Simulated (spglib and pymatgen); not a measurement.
Space group P6₃mc (No. 186); a = b = 9.502 Å, c = 7.238 Å, α = β = 90.00°, γ = 120.00°

| atom | site | symmetry | x | y | z |
|---|---|---|---|---|---|
| Sr | 6c | .m. | 0.3934 | 0.1967 | 0.3951 |
| Sr | 2b | 3m. | 0.3333 | 0.6667 | 0.3262 |
| Cl | 6c | .m. | 0.1409 | 0.2819 | 0.2858 |
| Cl | 6c | .m. | 0.5337 | 0.0674 | 0.1075 |
| O | 2b | 3m. | 0.6667 | 0.3333 | 0.4998 |

In the conventional cell, repeated periodically, the Cl atom at (0.5337, 0.0674, 0.1075) of the first cell is removed; no atom relaxes.

Task: What space group results, and how do the sites split?

Result: Monoclinic, point group m (order 2, from 12), Pearson symbol mS42. Geometry alone; nothing is said of energy. Sites in one of the equivalent settings:

Space group Cm (No. 8); a = 16.458 Å, b = 9.502 Å, c = 7.238 Å, α = 90.00°, β = 90.00°, γ = 90.00°

| atom | site | symmetry | x | y | z |
|---|---|---|---|---|---|
| Sr | 4b | 1 | 0.0983 | 0.2950 | 0.3951 |
| Sr | 2a | m | 0.1967 | 0.0000 | 0.8951 |
| Sr | 4b | 1 | 0.4017 | 0.2050 | 0.8951 |
| Sr | 2a | m | 0.3033 | 0.5000 | 0.3951 |
| Sr | 2a | m | 0.1667 | 0.5000 | 0.8262 |
| Sr | 2a | m | 0.3333 | 0.0000 | 0.3262 |
| Cl | 4b | 1 | 0.4295 | 0.2886 | 0.2858 |
| Cl | 2a | m | 0.3591 | 0.5000 | 0.7858 |
| Cl | 4b | 1 | 0.0705 | 0.2114 | 0.7858 |
| Cl | 2a | m | 0.1409 | 0.0000 | 0.2858 |
| Cl | 2a | m | 0.4663 | 0.0000 | 0.6075 |
| Cl | 4b | 1 | 0.2332 | 0.3005 | 0.1075 |
| Cl | 4b | 1 | 0.2668 | 0.1995 | 0.6075 |
| O | 2a | m | 0.3333 | 0.0000 | 0.9998 |
| O | 2a | m | 0.1667 | 0.5000 | 0.4998 |

The structure is the DFT-relaxed one (GGA, GGA+U or r2SCAN) of Materials Project entry mp-23321. Analysis: spglib and pymatgen, 0.01 Å.
